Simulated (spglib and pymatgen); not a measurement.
Simulated powder pattern, Cu Kα, λ = 1.54184 Å (kinematic, ideal powder, no thermal factors, no anomalous dispersion; the 14 strongest lines at most, above 1 %, up to 2θ = 90°):

```
2θ (°)  I/Imax (%)
------  ----------
22.80           21
24.40           10
26.98           22
32.96           33
33.24          100
36.24           19
40.69           40
46.57          8.7
47.51           12
58.41           22
59.22           12
59.40           22
69.79           12
78.67           11
```

**Question.** Pick the candidate that matches the pattern.
A. Dy5(CoB3)2, R-3m, hexagonal axes (No. 166), a = b = 5.3901 Å, c = 23.4003 Å, α = β = 90.00°, γ = 120.00°
B. DyCo3B2, P6/mmm (No. 191), a = b = 5.0229 Å, c = 2.9285 Å, α = β = 90.00°, γ = 120.00°
C. DyB2Rh3, P6/mmm (No. 191), a = b = 5.3662 Å, c = 3.1459 Å, α = β = 90.00°, γ = 120.00°
D. DyB2Ru3, P6/mmm (No. 191), a = b = 5.4725 Å, c = 3.0210 Å, α = β = 90.00°, γ = 120.00°

**Answer.** A, Dy5(CoB3)2, R-3m, hexagonal axes (No. 166), a = b = 5.3901 Å, c = 23.4003 Å, α = β = 90.00°, γ = 120.00°

Other candidates: DyB2Rh3, DFT-relaxed, Materials Project mp-1025143; DyB2Ru3, DFT-relaxed, Materials Project mp-3092; DyCo3B2, DFT-relaxed, Materials Project mp-20193.

Coordinates from mp-1105042 of the Materials Project (computed, not measured). Worked out with spglib and pymatgen to 0.01 Å.
